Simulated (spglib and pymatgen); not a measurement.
```
CELL_PARAMETERS angstrom
      6.41817     0.00000     0.00000
      2.67502     6.09300     0.00000
      0.89907    -0.09801     6.72327
ATOMIC_POSITIONS crystal
  Na 0.71810 0.82100 0.13640
  Na 0.28190 0.17900 0.86360
  Mn 0.09840 0.78150 0.65270
  Mn 0.90160 0.21850 0.34730
  P  0.21870 0.76380 0.12880
  P  0.78130 0.23620 0.87120
  P  0.64950 0.65040 0.62000
  P  0.35050 0.34960 0.38000
  O  0.75290 0.53000 0.41600
  O  0.24710 0.47000 0.58400
  O  0.79370 0.76560 0.68200
  O  0.20630 0.23440 0.31800
  O  0.63590 0.47490 0.78180
  O  0.36410 0.52510 0.21820
  O  0.38530 0.86130 0.05640
  O  0.61470 0.13870 0.94360
  O  0.04450 0.88990 0.31650
  O  0.95550 0.11010 0.68350
  O  0.08700 0.72490 0.97270
  O  0.91300 0.27510 0.02730
  O  0.39910 0.81440 0.61540
  O  0.60090 0.18560 0.38460
```

Task: Write the same structure as an XYZ file.

Result: 
```xyz
22
Lattice="6.4182 0.0000 0.0000 2.6750 6.0930 0.0000 0.8991 -0.0980 6.7233" Properties=species:S:1:pos:R:3 pbc="T T T"
Na     6.9277     4.9890     0.9171
Na     3.0645     1.0060     5.8062
Mn     3.3089     4.6977     4.3883
Mn     6.6834     1.2973     2.3350
P      3.5626     4.6412     0.8660
P      6.4296     1.3538     5.8573
P      6.4659     3.9021     4.1684
P      3.5264     2.0929     2.5548
O      6.6240     3.1885     2.7969
O      3.3682     2.8065     3.9264
O      7.7553     4.5980     4.5853
O      2.2370     1.3970     2.1380
O      6.0546     2.8169     5.2563
O      3.9377     3.1780     1.4670
O      4.8276     5.2424     0.3792
O      5.1646     0.7526     6.3441
O      2.9507     5.3911     2.1279
O      7.0416     0.6038     4.5954
O      3.3720     4.3215     6.5397
O      6.6202     1.6735     0.1835
O      5.2933     4.9018     4.1375
O      4.6989     1.0932     2.5858
```

The structure is the DFT-relaxed one (GGA, GGA+U or r2SCAN) of Materials Project entry mp-1192230. Analysis: spglib and pymatgen, 0.01 Å.
